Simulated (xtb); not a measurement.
A run for xtb: GFN1-xTB on C2H8BN (SMILES BN(C)C), a point of a torsion scan.

```
$ xtb mol.xyz --gfn 1 --sp --chrg 0 --uhf 0
12

B     -0.83635621     1.22441605     0.56694175
N      0.01582748     0.42941699    -0.16707296
C     -0.02257962     0.30781099    -1.60633184
C      1.06093836    -0.38796893     0.40519724
H     -1.65472468     1.85309703     0.01167663
H     -0.72734884     1.25761765     1.73324451
H      0.93125294     0.62039809    -2.04491232
H     -0.81541671     0.93086140    -2.01028161
H     -0.20475253    -0.73150673    -1.90039745
H      1.06818298    -0.27804321     1.48588334
H      0.90347701    -1.44334509     0.15795146
H      2.03983748    -0.09193171     0.01287814
```

The head of its log:

```
[...]
           -------------------------------------------------
          |                Calculation Setup                |
           -------------------------------------------------



           -------------------------------------------------
          |                 G F N 1 - x T B                 |
           -------------------------------------------------

        Reference                      10.1021/acs.jctc.7b00118
      * Hamiltonian:
        H0-scaling (s, p, d)           1.850000    2.250000    2.000000
        zeta-weighting                 0.000000
      * Dispersion:
        s8                             2.400000
        a1                             0.630000
        a2                             5.000000
        s9                             0.000000
      * Repulsion:
        kExp                           1.500000
        rExp                           1.000000
      * Coulomb:
        alpha                          2.000000
        third order                    atomic
        anisotropic                    false
      * Halogen bond correction:
        rad-scale                      1.300000
        damping                        0.440000


          ...................................................
          :                      SETUP                      :
          :.................................................:
          :  # basis functions                  32          :
          :  # atomic orbitals                  32          :
          :  # shells                           24          :
          :  # electrons                        24          :
          :  # halogen bonds                     0          :
          :  max. iterations                   250          :
          :  Hamiltonian                  GFN1-xTB          :
          :  restarted?                      false          :
          :  GBSA solvation                  false          :
          :  PC potential                    false          :
          :  electronic temp.          300.0000000     K    :
          :  accuracy                    1.0000000          :
          :  -> integral cutoff          0.2500000E+02      :
          :  -> integral neglect         0.1000000E-07      :
          :  -> SCF convergence          0.1000000E-05 Eh   :
          :  -> wf. convergence          0.2000000E-04 e    :
          :  Broyden damping             0.4000000          :
          :  net charge                          0          :
          :  unpaired electrons                  0          :
          ...................................................

 iter      E             dE          RMSdq      gap      omega  full diag
   1    -13.2628480 -0.132628E+02  0.770E+00    5.35       0.0  T
   2    -13.2937151 -0.308672E-01  0.462E+00    5.96       1.0  T
```

**Question.** Predict the final total energy.

**Answer.** -13.1251 hartree.
